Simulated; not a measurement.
Input and output of a self-consistent single point for Rb2InAgF6 (Fm-3m, 10 atoms in the cell) (unnamed code).

Method: PBE0, default PAW files made with PBE (plane waves; the unnamed code).

```yaml
crystal:
  lattice:
    - [0.00000, 4.57582, 4.57582]
    - [4.57582, 0.00000, 4.57582]
    - [4.57582, 4.57582, 0.00000]
  atoms:
    - { symbol: Rb, position: [0.25000, 0.25000, 0.25000] }
    - { symbol: Rb, position: [0.75000, 0.75000, 0.75000] }
    - { symbol: In, position: [0.00000, 0.00000, 0.00000] }
    - { symbol: Ag, position: [0.50000, 0.50000, 0.50000] }
    - { symbol: F, position: [0.23163, 0.23163, 0.76837] }
    - { symbol: F, position: [0.76837, 0.76837, 0.23163] }
    - { symbol: F, position: [0.76837, 0.23163, 0.23163] }
    - { symbol: F, position: [0.23163, 0.76837, 0.76837] }
    - { symbol: F, position: [0.23163, 0.76837, 0.23163] }
    - { symbol: F, position: [0.76837, 0.23163, 0.76837] }
```

Reference input (self-consistent single point, DFT, HSE06, plane waves, default PAW files made with PBE): basis.ecutwfc = 420 eV; kpoints.mp_grid.grid = 3 3 3; hamiltonian.xc = hse06; hamiltonian.pseudopotentials = {kind: paw} (the program's default PAW files); scf.occupations.method = gaussian; scf.occupations.width = 0.05 eV. This run's input differs from it in these lines:

Input for the unnamed code:
```diff
@@ -21,3 +21,3 @@
 hamiltonian:
-  xc: hse06
+  xc: pbe0
   pseudopotentials: { kind: paw }
```

Output, abridged:

```
   [... inner SCF lines left out ...]
SCF 1 stopped early in 3 iterations: F = -24580.138860 eV  dr2 = 1.61e-4
Functional: x = 0.75 pbe(κ = 0.804, μ = 0.2195149727645171) + 0.25 exact, c = pbe(β = 0.06672455060314922)
Exchange kernel: α = 0.2500, full range, Wigner–Seitz truncation, v(0) = 10370.0190 eV·Å³, q-mesh 3×3×3, nearest image of the exchange supercell L = 19.41 Å, …
SCF 2 stopped early in 6 iterations: F = -24590.374679 eV  dr2 = 1.60e-5
hybrid outer 1: dexx = +4.904e-2 eV, tail = 1.08e-4 eV
   [... lines left out ...]
hybrid outer 2: dexx = +2.402e-6 eV, tail = 5.02e-8 eV, Δε = 7.77e-3 eV (about 1.93e-4 eV left of the loop's levels), ΔF = 1.78e-2 eV/Å (tail 2.09e-3)
Exchange kernel: α = 0.2500, full range, Wigner–Seitz truncation, v(0) = 10370.0190 eV·Å³, q-mesh 3×3×3, nearest image of the exchange supercell L = 19.41 Å, …
SCF 4 converged in 2 iterations: F = -24590.375165 eV  dr2 = 2.82e-10
hybrid outer 3: dexx = +1.598e-9 eV, tail = 7.12e-10 eV, Δε = 1.11e-4 eV (about 1.52e-5 eV left of the loop's levels), ΔF = 1.88e-5 eV/Å (tail 2.39e-4)
hybrid SCF converged: 3 outer / 13 inner (+3 warm-up), last move |dexx| = 1.60e-9 eV, tail = 7.12e-10 eV
Stability not checked (fock_operator)
Free energy (F): -24590.375165 eV
Frozen-core exchange: fock
Internal energy: -24590.375165 eV  (E = F + TS)
E sigma→0 (E₀):  -24590.375165 eV
Fermi energy:    4.617139 eV
--- Forces (eV/Å), atoms counted from 1 ---
  atom   1  Rb     0.00000000    -0.00000000    -0.00000000
  atom   2  Rb     0.00000000    -0.00000000    -0.00000000
  atom   3  In     0.00000000    -0.00000000    -0.00000000
  atom   4  Ag     0.00000000    -0.00000000    -0.00000000
   [... lines left out ...]
  atom  10  F      0.00000000     0.52113177    -0.00000000
--- Stress (GPa, compression-positive) ---
       -2.853530       0.000000       0.000000
        0.000000      -2.853530       0.000000
        0.000000       0.000000      -2.853530
  P = ⅓ Tr σ = -2.8535 GPa (-28.535 kbar)
  The stress holds the Pulay correction. Without it, at fixed plane waves, as pw.x and ABINIT print it: P = -3.0648 GPa
```

The run converged, with 16 iterations in all over 4 SCF loops. Against the reference run the pressure hardly changes (-2.78 to -2.85 GPa), the largest force moves little (0.520 to 0.521 eV/Å) and the gap on the mesh goes from 3.748 to 4.503 eV.

The starting cell comes from a database of computed structures (which also holds hypothetical and non-ambient phases and stackings), without a prior relaxation at this level. Its lattice was rescaled by a random factor within 2.5 % of one. The unnamed code's pressure includes its estimate of the finite-basis (Pulay) stress.

Cost on one core of a shared machine: roughly 90 s.
